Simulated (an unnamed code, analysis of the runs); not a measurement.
# Conductance against length: chain of 1 thiophene ring with direct metal-carbon ends, between Au (111) faces with adatoms, and longer members, part 3 of 4

Aim: the decay constant of the conductance with molecular length.

unnamed code; DFT PBE, plane waves, PAW; relaxation of a junction, electrodes held but for their tips (the session's first sound run).

So far, conductance of the junction (G₀): step 3 (the open system, 81 atoms, units 1) 0.301.

### Step 5. Relaxing the junction, 88 atoms, units 2

This step: DFT PBE, plane waves, PAW; relaxation of a junction, electrodes held but for their tips (unnamed code).

System of this step: chain of 2 thiophene rings with direct metal-carbon ends, between Au (111) faces with adatoms. The cell holds 88 atoms: 74 Au, 8 C, 2 S and 4 H. Its edges and angles: a = 8.825 Å, b = 8.825 Å, c = 31.613 Å, α = 90.0°, β = 90.0°, γ = 60.0°. Electrodes: Au (111) 3x3 face with an adatom; the apex atoms were set 10.333 Å apart; the free molecule is c1csc(-c2cccs2)c1. Regions: lower lead, 37 atoms (37 Au); bridge, 14 atoms (8 C, 2 S and 4 H); upper lead, 37 atoms (37 Au). The structure is stacked along c, and the current runs across the ab planes.

The bridge and the electrodes' tips relax, while 72 atoms stay at the lead's spacing, so that the ends still repeat as a lead.

input.yaml

```yaml
crystal:
  lattice:
    - [8.8246926292, 0.0, 0.0]
    - [4.4123463146, 7.6424079975, 0.0]
    - [0.0, 0.0, 31.6127241166]
  atoms:
    - { symbol: Au, position: [0.722222222, 0.722222222, 0.0] }
    - { symbol: Au, position: [0.722222222, 0.055555556, 0.0] }
    - { symbol: Au, position: [0.722222222, 0.388888889, 0.0] }
    - { symbol: Au, position: [0.055555556, 0.722222222, 0.0] }
    - { symbol: Au, position: [0.055555556, 0.055555556, 0.0] }
    - { symbol: Au, position: [0.055555556, 0.388888889, 0.0] }
    - { symbol: Au, position: [0.388888889, 0.722222222, 0.0] }
    - { symbol: Au, position: [0.388888889, 0.055555556, 0.0] }
    - { symbol: Au, position: [0.388888889, 0.388888889, 0.0] }
    - { symbol: Au, position: [0.833333333, 0.833333333, 0.075975013] }
    - { symbol: Au, position: [0.833333333, 0.166666667, 0.075975013] }
    - { symbol: Au, position: [0.833333333, 0.5, 0.075975013] }
    - { symbol: Au, position: [0.166666667, 0.833333333, 0.075975013] }
    - { symbol: Au, position: [0.166666667, 0.166666667, 0.075975013] }
    - { symbol: Au, position: [0.166666667, 0.5, 0.075975013] }
    - { symbol: Au, position: [0.5, 0.833333333, 0.075975013] }
    - { symbol: Au, position: [0.5, 0.166666667, 0.075975013] }
    - { symbol: Au, position: [0.5, 0.5, 0.075975013] }
    - { symbol: Au, position: [0.944444444, 0.944444444, 0.151950026] }
    - { symbol: Au, position: [0.944444444, 0.277777778, 0.151950026] }
    - { symbol: Au, position: [0.944444444, 0.611111111, 0.151950026] }
    - { symbol: Au, position: [0.277777778, 0.944444444, 0.151950026] }
    - { symbol: Au, position: [0.277777778, 0.277777778, 0.151950026] }
    - { symbol: Au, position: [0.277777778, 0.611111111, 0.151950026] }
    - { symbol: Au, position: [0.611111111, 0.944444444, 0.151950026] }
    - { symbol: Au, position: [0.611111111, 0.277777778, 0.151950026] }
    - { symbol: Au, position: [0.611111111, 0.611111111, 0.151950026] }
    - { symbol: Au, position: [0.055555556, 0.055555556, 0.227925038] }
    - { symbol: Au, position: [0.055555556, 0.388888889, 0.227925038] }
    - { symbol: Au, position: [0.055555556, 0.722222222, 0.227925038] }
    - { symbol: Au, position: [0.388888889, 0.055555556, 0.227925038] }
    - { symbol: Au, position: [0.388888889, 0.388888889, 0.227925038] }
    - { symbol: Au, position: [0.388888889, 0.722222222, 0.227925038] }
    - { symbol: Au, position: [0.722222222, 0.055555556, 0.227925038] }
    - { symbol: Au, position: [0.722222222, 0.388888889, 0.227925038] }
    - { symbol: Au, position: [0.722222222, 0.722222222, 0.227925038] }
    - { symbol: Au, position: [0.5, 0.5, 0.2985818] }
    - { symbol: C, position: [0.452707692, 0.499998192, 0.361935329] }
    - { symbol: C, position: [0.312776696, 0.499996914, 0.381017951] }
    - { symbol: C, position: [0.324529642, 0.499996772, 0.426023795] }
    - { symbol: C, position: [0.473033307, 0.499997516, 0.440327156] }
    - { symbol: S, position: [0.596385124, 0.499998312, 0.398068156] }
    - { symbol: C, position: [0.526968579, 0.499997827, 0.483697815] }
    - { symbol: C, position: [0.675473069, 0.499997002, 0.498001148] }
    - { symbol: C, position: [0.68722599, 0.499997303, 0.543006988] }
    - { symbol: C, position: [0.547293635, 0.499998899, 0.56208965] }
    - { symbol: S, position: [0.403615356, 0.500000032, 0.525956881] }
    - { symbol: H, position: [0.206933506, 0.499996254, 0.363673143] }
    - { symbol: H, position: [0.226792565, 0.499996004, 0.446759476] }
    - { symbol: H, position: [0.773210935, 0.499995962, 0.477265428] }
    - { symbol: H, position: [0.793070049, 0.49999633, 0.560351769] }
    - { symbol: Au, position: [0.5, 0.5, 0.625443187] }
    - { symbol: Au, position: [0.277777778, 0.277777778, 0.696099949] }
    - { symbol: Au, position: [0.277777778, 0.611111111, 0.696099949] }
    - { symbol: Au, position: [0.277777778, 0.944444444, 0.696099949] }
    - { symbol: Au, position: [0.611111111, 0.277777778, 0.696099949] }
    - { symbol: Au, position: [0.611111111, 0.611111111, 0.696099949] }
    - { symbol: Au, position: [0.611111111, 0.944444444, 0.696099949] }
    - { symbol: Au, position: [0.944444444, 0.277777778, 0.696099949] }
    - { symbol: Au, position: [0.944444444, 0.611111111, 0.696099949] }
    - { symbol: Au, position: [0.944444444, 0.944444444, 0.696099949] }
    - { symbol: Au, position: [0.388888889, 0.388888889, 0.772074962] }
    - { symbol: Au, position: [0.388888889, 0.722222222, 0.772074962] }
    - { symbol: Au, position: [0.388888889, 0.055555556, 0.772074962] }
    - { symbol: Au, position: [0.722222222, 0.388888889, 0.772074962] }
    - { symbol: Au, position: [0.722222222, 0.722222222, 0.772074962] }
    - { symbol: Au, position: [0.722222222, 0.055555556, 0.772074962] }
    - { symbol: Au, position: [0.055555556, 0.388888889, 0.772074962] }
    - { symbol: Au, position: [0.055555556, 0.722222222, 0.772074962] }
    - { symbol: Au, position: [0.055555556, 0.055555556, 0.772074962] }
    - { symbol: Au, position: [0.5, 0.5, 0.848049974] }
    - { symbol: Au, position: [0.5, 0.833333333, 0.848049974] }
    - { symbol: Au, position: [0.5, 0.166666667, 0.848049974] }
    - { symbol: Au, position: [0.833333333, 0.5, 0.848049974] }
    - { symbol: Au, position: [0.833333333, 0.833333333, 0.848049974] }
    - { symbol: Au, position: [0.833333333, 0.166666667, 0.848049974] }
    - { symbol: Au, position: [0.166666667, 0.5, 0.848049974] }
    - { symbol: Au, position: [0.166666667, 0.833333333, 0.848049974] }
    - { symbol: Au, position: [0.166666667, 0.166666667, 0.848049974] }
    - { symbol: Au, position: [0.611111111, 0.611111111, 0.924024987] }
    - { symbol: Au, position: [0.611111111, 0.944444444, 0.924024987] }
    - { symbol: Au, position: [0.611111111, 0.277777778, 0.924024987] }
    - { symbol: Au, position: [0.944444444, 0.611111111, 0.924024987] }
    - { symbol: Au, position: [0.944444444, 0.944444444, 0.924024987] }
    - { symbol: Au, position: [0.944444444, 0.277777778, 0.924024987] }
    - { symbol: Au, position: [0.277777778, 0.611111111, 0.924024987] }
    - { symbol: Au, position: [0.277777778, 0.944444444, 0.924024987] }
    - { symbol: Au, position: [0.277777778, 0.277777778, 0.924024987] }
kpoints:
  mp_grid: { grid: [2, 2, 1] }
scf:
  occupations: { method: fermi_dirac, width: 0.1 }
hamiltonian:
  xc: pbe
relax:
  constraints:
    - { sites: [0, 1, 2, 3, 4, 5, 6, 7, 8, 9, 10, 11, 12, 13, 14, 15, 16, 17, 18, 19, 20, 21, 22, 23, 24, 25, 26, 27, 28, 29, 30, 31, 32, 33, 34, 35, 52, 53, 54, 55, 56, 57, 58, 59, 60, 61, 62, 63, 64, 65, 66, 67, 68, 69, 70, 71, 72, 73, 74, 75, 76, 77, 78, 79, 80, 81, 82, 83, 84, 85, 86, 87] }
  f_tol: 0.05
  max_steps: 35
```

Launch:

```bash
$ dft run input.yaml --threads 16 --pin off --max-ram 61440MiB --backend cuda --events-out ev --progress --plain --runs-dir out
```

Numbers of over 12 decimals in the logs are rounded to 6 here.

Output:

```text
[...]
SCF 1 converged in 10 iterations: F = -976914.213698 eV  dr2 = 3.93e-5
[...]
relax step   1: F+E_penalty+E_count = -976914.21369807 eV  Δ(F+E_penalty+E_count) = +0.000e0 eV  max|allowed force component| = 1.516e0 eV/Å  Δτ_max = 0.0000 Å  (10 SCF iters, dr2 threshold 6.25e-5 eV, accepted)
[...]
- { symbol: C, position: [0.541664, 0.499394, 0.563467] }
    - { symbol: S, position: [0.400198, 0.497219, 0.526155] }
    - { symbol: H, position: [0.212077, 0.497343, 0.363543] }
    - { symbol: H, position: [0.229276, 0.496598, 0.445868] }
    - { symbol: H, position: [0.770724, 0.503402, 0.478157] }
    - { symbol: H, position: [0.787923, 0.502657, 0.560482] }
[...]
- { symbol: Au, position: [0.944444, 0.277778, 0.924025] }
    - { symbol: Au, position: [0.277777778, 0.611111, 0.924025] }
    - { symbol: Au, position: [0.277778, 0.944444, 0.924025] }
    - { symbol: Au, position: [0.277777778, 0.277778, 0.924025] }
[key lines of the parts left out:]
SCF converged after 6 iterations
```

Elapsed: 9.2 s, on 1 × NVIDIA GB200 with 16 threads of Arm Neoverse V2, shared host; peak memory 1.9 GiB.

The steps of the relaxation:

```
step  energy less that of the first step (eV)  largest force component (eV/Å)
   1                                   0.0000                          1.5161
   2                                  -0.0898                          0.8238
   3                                  -0.1250                          0.1493
   4                                  -0.1271                          0.0682
   5                                  -0.1279                          0.0349
```

The atoms that moved most (Å):

```
atom      dx      dy      dz  length
 C38   0.052   0.005  -0.044   0.068
 C46  -0.052  -0.005   0.044   0.068
 S42   0.042   0.021  -0.006   0.048
 S47  -0.042  -0.021   0.006   0.048
 C45  -0.040   0.010   0.004   0.041
 C39   0.040  -0.010  -0.004   0.041
 H51  -0.034   0.020   0.004   0.040
 H48   0.034  -0.020  -0.004   0.040
```

The largest force component on a free atom ends at 0.035 eV/Å, under the limit of 0.05. The apex atoms end 10.36 Å apart, and their nearest bridge atoms lie at 2.01 Å (Au–C) and 2.01 Å (Au–C).

### Step 6. Transmission, 88 atoms, units 2

This step: DFT PBE, plane waves, PAW; transmission of a junction between electrodes (unnamed code).

The transmission is computed for this geometry in the same way.

input.yaml

```yaml
crystal:
  lattice:
    - [8.8246926292, 0.0, 0.0]
    - [4.4123463146, 7.6424079975, 0.0]
    - [0.0, 0.0, 31.6127241166]
  atoms:
    - { symbol: Au, position: [0.722222222, 0.722222222, -2.4e-09] }
    - { symbol: Au, position: [0.722222222, 0.055555556, -2.4e-09] }
    - { symbol: Au, position: [0.722222222, 0.388888889, -2.4e-09] }
    - { symbol: Au, position: [0.055555556, 0.722222222, -2.4e-09] }
    - { symbol: Au, position: [0.055555556, 0.055555556, -2.4e-09] }
    - { symbol: Au, position: [0.055555556, 0.388888889, -2.4e-09] }
    - { symbol: Au, position: [0.388888889, 0.722222222, -2.4e-09] }
    - { symbol: Au, position: [0.388888889, 0.055555556, -2.4e-09] }
    - { symbol: Au, position: [0.388888889, 0.388888889, -2.4e-09] }
    - { symbol: Au, position: [0.833333333, 0.833333333, 0.0759750106] }
    - { symbol: Au, position: [0.833333333, 0.166666667, 0.0759750106] }
    - { symbol: Au, position: [0.833333333, 0.5, 0.0759750106] }
    - { symbol: Au, position: [0.166666667, 0.833333333, 0.0759750106] }
    - { symbol: Au, position: [0.166666667, 0.166666667, 0.0759750106] }
    - { symbol: Au, position: [0.166666667, 0.5, 0.0759750106] }
    - { symbol: Au, position: [0.5, 0.833333333, 0.0759750106] }
    - { symbol: Au, position: [0.5, 0.166666667, 0.0759750106] }
    - { symbol: Au, position: [0.5, 0.5, 0.0759750106] }
    - { symbol: Au, position: [0.944444444, 0.944444444, 0.1519500231] }
    - { symbol: Au, position: [0.944444444, 0.277777778, 0.1519500231] }
    - { symbol: Au, position: [0.944444444, 0.611111111, 0.1519500231] }
    - { symbol: Au, position: [0.277777778, 0.944444444, 0.1519500231] }
    - { symbol: Au, position: [0.277777778, 0.277777778, 0.1519500231] }
    - { symbol: Au, position: [0.277777778, 0.611111111, 0.1519500231] }
    - { symbol: Au, position: [0.611111111, 0.944444444, 0.1519500231] }
    - { symbol: Au, position: [0.611111111, 0.277777778, 0.1519500231] }
    - { symbol: Au, position: [0.611111111, 0.611111111, 0.1519500231] }
    - { symbol: Au, position: [0.055555556, 0.055555556, 0.2279250356] }
    - { symbol: Au, position: [0.055555556, 0.388888889, 0.2279250356] }
    - { symbol: Au, position: [0.055555556, 0.722222222, 0.2279250356] }
    - { symbol: Au, position: [0.388888889, 0.055555556, 0.2279250356] }
    - { symbol: Au, position: [0.388888889, 0.388888889, 0.2279250356] }
    - { symbol: Au, position: [0.388888889, 0.722222222, 0.2279250356] }
    - { symbol: Au, position: [0.722222222, 0.055555556, 0.2279250356] }
    - { symbol: Au, position: [0.722222222, 0.388888889, 0.2279250356] }
    - { symbol: Au, position: [0.722222222, 0.722222222, 0.2279250356] }
    - { symbol: Au, position: [0.4988222775, 0.503637224, 0.2981565172] }
    - { symbol: C, position: [0.458336171, 0.5006060433, 0.3605580442] }
    - { symbol: C, position: [0.3179243616, 0.4987174424, 0.3808833355] }
    - { symbol: C, position: [0.3269511633, 0.4982459244, 0.4251031751] }
    - { symbol: C, position: [0.4748562277, 0.5000646061, 0.4406233778] }
    - { symbol: S, position: [0.5998023701, 0.5027805773, 0.3978696487] }
    - { symbol: C, position: [0.5251437723, 0.4999353939, 0.4834016043] }
    - { symbol: C, position: [0.6730488367, 0.5017540756, 0.498921807] }
    - { symbol: C, position: [0.6820756384, 0.5012825576, 0.5431416466] }
    - { symbol: C, position: [0.541663829, 0.4993939567, 0.5634669379] }
    - { symbol: S, position: [0.4001976299, 0.4972194227, 0.5261553334] }
    - { symbol: H, position: [0.2120772138, 0.4973426158, 0.3635428531] }
    - { symbol: H, position: [0.2292759202, 0.4965984198, 0.4458681999] }
    - { symbol: H, position: [0.7707240798, 0.5034015802, 0.4781567822] }
    - { symbol: H, position: [0.7879227862, 0.5026573842, 0.560482129] }
    - { symbol: Au, position: [0.5011777225, 0.496362776, 0.625868465] }
    - { symbol: Au, position: [0.277777778, 0.277777778, 0.6960999466] }
    - { symbol: Au, position: [0.277777778, 0.611111111, 0.6960999466] }
    - { symbol: Au, position: [0.277777778, 0.944444444, 0.6960999466] }
    - { symbol: Au, position: [0.611111111, 0.277777778, 0.6960999466] }
    - { symbol: Au, position: [0.611111111, 0.611111111, 0.6960999466] }
    - { symbol: Au, position: [0.611111111, 0.944444444, 0.6960999466] }
    - { symbol: Au, position: [0.944444444, 0.277777778, 0.6960999466] }
    - { symbol: Au, position: [0.944444444, 0.611111111, 0.6960999466] }
    - { symbol: Au, position: [0.944444444, 0.944444444, 0.6960999466] }
    - { symbol: Au, position: [0.388888889, 0.388888889, 0.7720749591] }
    - { symbol: Au, position: [0.388888889, 0.722222222, 0.7720749591] }
    - { symbol: Au, position: [0.388888889, 0.055555556, 0.7720749591] }
    - { symbol: Au, position: [0.722222222, 0.388888889, 0.7720749591] }
    - { symbol: Au, position: [0.722222222, 0.722222222, 0.7720749591] }
    - { symbol: Au, position: [0.722222222, 0.055555556, 0.7720749591] }
    - { symbol: Au, position: [0.055555556, 0.388888889, 0.7720749591] }
    - { symbol: Au, position: [0.055555556, 0.722222222, 0.7720749591] }
    - { symbol: Au, position: [0.055555556, 0.055555556, 0.7720749591] }
    - { symbol: Au, position: [0.5, 0.5, 0.8480499716] }
    - { symbol: Au, position: [0.5, 0.833333333, 0.8480499716] }
    - { symbol: Au, position: [0.5, 0.166666667, 0.8480499716] }
    - { symbol: Au, position: [0.833333333, 0.5, 0.8480499716] }
    - { symbol: Au, position: [0.833333333, 0.833333333, 0.8480499716] }
    - { symbol: Au, position: [0.833333333, 0.166666667, 0.8480499716] }
    - { symbol: Au, position: [0.166666667, 0.5, 0.8480499716] }
    - { symbol: Au, position: [0.166666667, 0.833333333, 0.8480499716] }
    - { symbol: Au, position: [0.166666667, 0.166666667, 0.8480499716] }
    - { symbol: Au, position: [0.611111111, 0.611111111, 0.9240249846] }
    - { symbol: Au, position: [0.611111111, 0.944444444, 0.9240249846] }
    - { symbol: Au, position: [0.611111111, 0.277777778, 0.9240249846] }
    - { symbol: Au, position: [0.944444444, 0.611111111, 0.9240249846] }
    - { symbol: Au, position: [0.944444444, 0.944444444, 0.9240249846] }
    - { symbol: Au, position: [0.944444444, 0.277777778, 0.9240249846] }
    - { symbol: Au, position: [0.277777778, 0.611111111, 0.9240249846] }
    - { symbol: Au, position: [0.277777778, 0.944444444, 0.9240249846] }
    - { symbol: Au, position: [0.277777778, 0.277777778, 0.9240249846] }
kpoints:
  mp_grid: { grid: [4, 4, 1] }
scf:
  occupations: { method: fermi_dirac, width: 0.1 }
hamiltonian:
  xc: pbe
output:
  transmission: { leads: [[79, 0]], e_range: [-0.7, 0.7], de: 0.035, kmesh: [4, 4] }
  dos: { projected: true, e_range: [-5, 4] }
  write_potential: true
  write_density: true
  volumetric_format: npy
```

Output:

```text
[...]
Crystal: 88 atoms, lattice volume = 2132.022 Å³
Basis set: ecut = 420 eV, 41727 PW (Γ)
Bands: 873, of which v1, the nominal top of the filled ones, is band 727 counted from 1 (726 counted from 0)
Symmetry: 2 space group operations
[...]
k-points: 10 of 16
[...]
basis      : 595 plane waves across, 48 finite elements along
  points     : 10, standing for a mesh of 4 x 4
  on the GPU : 9 of these points; the CPU solved the others: they were too small for the GPU, or it had no memory for them, could not solve them or had refused or failed an earlier call
[...]
filled         : 2.7 meV over the level at which it is neutral
    channels       : 7.687500e0 a spin
[...]
junction   : crystal 0 to crystal 0, -0.50 to 28.71 Å
    transmission   : 2.395106e-1 a spin
[...]
resistance     : 3.0046e-2 Ω µm² beyond half of each lead's own
[key lines of the parts left out:]
SCF converged after 12 iterations
```

Elapsed: 6.5 min, on 1 × NVIDIA GB200 with 16 threads; peak memory 19 GiB; 61 min of CPU time.

This step gave:

- energy at zero smearing: -976915.9907 eV
- transmission at the energy nearest the Fermi level, one spin: 0.2395
- step of the lead's Hamiltonian: 21.8 meV
- conductance of the junction: 0.2792 G₀
- conductance of the bulk lead, a 3×3 cell, mean over the mesh: 7.685 G₀

The conductance is 0.279 G₀. The conductance is 0.93 times that of the last run that gave one. The lead's Hamiltonian steps by 21.8 meV, which the program lets pass, though it counts in the error estimate. The largest term of the program's error estimate is 47 %, from the steps of its leads' Hamiltonians or their offsets.

### Step 7. Conductance and thermopower from T(E), 88 atoms

This step: Landauer integrals over the computed T(E), interpolated linearly between its energies (analysis of the runs above).

This step gave:

```
conductance at 300 K, interpolated from T(E) : 0.2834 G₀
thermopower at 300 K                         : 77.70 μV/K
Lorenz number over L0                        : 1.079
```

The thermopower is 77.7 μV/K. The Lorenz ratio is 1.08, where the Wiedemann-Franz law gives 1. These values rest on a semilocal level alignment and on the mesh across the current. Moving the level by up to 0.1 eV either way gives 36 to 78 μV/K.

(Continued in part 4 of 4.)

[Logs are printed without paths, hosts, clocks, repeated set-up lines and the standing remarks that a program may print on its own settings, such as how far it seeks lower states.]

[Hosts, paths, dates, database ids (printed as entryN), source tags and the programs' standing remarks are cut or masked in the printed files.]
